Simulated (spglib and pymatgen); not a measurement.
**Pr12(MnC3)5: a form to analyse**

A powder of Pr$_{12}$(MnC$_{3}$)$_{5}$ is hexagonal.

Simulated powder pattern, Ag Kα, λ = 0.560885 Å (kinematic, ideal powder, no thermal factors, no anomalous dispersion; the 18 strongest lines at most, above 1 %, up to 2θ = 30°):

| 2θ (°) | I/Imax (%) |
|---|---|
| 9.06 | 8.0 |
| 9.09 | 8.8 |
| 10.86 | 100 |
| 11.88 | 16 |
| 11.90 | 12 |
| 11.95 | 36 |
| 12.36 | 29 |
| 13.72 | 7.5 |
| 16.88 | 12 |
| 17.23 | 23 |
| 18.24 | 6.7 |
| 18.84 | 7.0 |
| 20.07 | 10 |
| 20.16 | 19 |
| 20.98 | 6.5 |
| 21.54 | 6.3 |
| 21.79 | 7.2 |
| 27.68 | 8.9 |

Problem. What lattice and cell parameters give these lines?

Solution. Centring P, a = 10.842 Å, b = 10.842 Å, c = 5.387 Å, α = 90.00°, β = 90.00°, γ = 120.00°. Lines: 9.06° (2 1 -3 0), 9.09° (2 0 -2 1), 10.86° (2 1 -3 1), 11.88° (2 2 -4 0), 11.90° (3 0 -3 1), 11.95° (0002), 12.36° (3 1 -4 0), 13.72° (4 0 -4 0), 16.88° (2 2 -4 2), 17.23° (3 1 -4 2), 18.24° (4 0 -4 2), 18.84° (3 3 -6 1), 20.07° (5 1 -6 1), 20.16° (2 1 -3 3), 20.98° (5 0 -5 2), 21.54° (3 3 -6 2), 21.79° (4 3 -7 1), 27.68° (6 2 -8 2). The structure behind the pattern has space group P-62m (No. 189); the lines alone need not fix it.

Coordinates from mp-1209974 of the Materials Project (computed, not measured). (spglib and pymatgen; tolerance 0.01 Å.)
